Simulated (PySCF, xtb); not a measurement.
(Z)-1-bromo-1,2-difluoroprop-1-ene (C3H3BrF2), SMILES F/C(Br)=C(/F)C.

Harmonic wavenumbers (cm⁻¹) from GFN2-xTB (xtb 6.7.1) at its own minimum, in rising order: 117, 135, 136, 284, 309, 351, 435, 453, 586, 901, 1016, 1023, 1133, 1229, 1390, 1438, 1451, 1720, 3009, 3023, 3073.

**Question.** What does PBE-D3(BJ)/def2-SVP (PySCF) give at its own minimum? (An estimate is asked for; the answer gives what the named calculation found.)

**Answer.** 134, 163, 168, 305, 336, 348, 473, 507, 610, 904, 1002, 1003, 1187, 1268, 1353, 1392, 1398, 1727, 2970, 3042, 3107. Paired by order, the mean absolute difference is 29 cm⁻¹ and the zero-point energies are 33.2 and 33.4 kcal/mol.
